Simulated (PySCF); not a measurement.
Gas-phase reaction: TaOF₃ + 2 HF → TaF₅ + H₂O

Method: PySCF energies plus ideal-gas RRHO corrections (1 bar). † marks an energy on the PBE0/def2-TZVP geometry and frequencies; other levels use their own. MP2 and CCSD(T) freeze the core. All species are closed-shell singlets. B3LYP is the form with VWN-RPA correlation. Ta: scalar-relativistic def2 core potential, no spin-orbit coupling. TaOF₃: computed as isolated molecules; such fragments, hydroxides, amides, oligomers or adducts are transient or little studied in the gas. MP2 isn't extrapolated to the basis-set limit; its ΔH°(298 K) is -144.0 kJ in def2-SVP and -127.8 kJ in def2-TZVPP. CCSD(T) isn't extrapolated to the basis-set limit; its ΔH°(298 K) is -171.8 kJ in def2-SVP and -157.9 kJ in def2-TZVPP. The harmonic model lacks anharmonicity and excited electronic states, which grow with temperature; levels with a mode under 35 cm⁻¹ are left out. Soft modes under 120 cm⁻¹ make the harmonic entropy rough for TaF₅. Warning, large T1 diagnostic: TaOF₃ (CCSD(T)/def2-SVP†).

ΔH° and ΔS° at 298 K: B3LYP/def2-TZVP† -167 kJ, -135 J/K; CCSD(T)/def2-SVP† -172 kJ, -135 J/K; CCSD(T)/def2-TZVPP† -158 kJ, -135 J/K; MP2/def2-SVP† -144 kJ, -135 J/K; MP2/def2-TZVPP† -128 kJ, -135 J/K; PBE0/def2-TZVP -168 kJ, -135 J/K.

With the heat capacities included, give log10 K (1 bar) at 1200, 1400, 1600, 1800, 2500 K from B3LYP/def2-TZVP†, CCSD(T)/def2-SVP†, CCSD(T)/def2-TZVPP†, MP2/def2-SVP†, MP2/def2-TZVPP†, PBE0/def2-TZVP.


```
T (K)  B3LYP/def2-TZVP†  CCSD(T)/def2-SVP†  CCSD(T)/def2-TZVPP†  MP2/def2-SVP†  MP2/def2-TZVPP†  PBE0/def2-TZVP
-----  ----------------  -----------------  -------------------  -------------  ---------------  --------------
1200                0.2                0.5                 -0.1           -0.8             -1.5             0.3
1400               -0.8               -0.6                 -1.1           -1.6             -2.2            -0.7
1600               -1.5               -1.4                 -1.8           -2.3             -2.8            -1.5
1800               -2.1               -2.0                 -2.4           -2.8             -3.2            -2.1
2500               -3.4               -3.3                 -3.6           -3.9             -4.2            -3.4
```
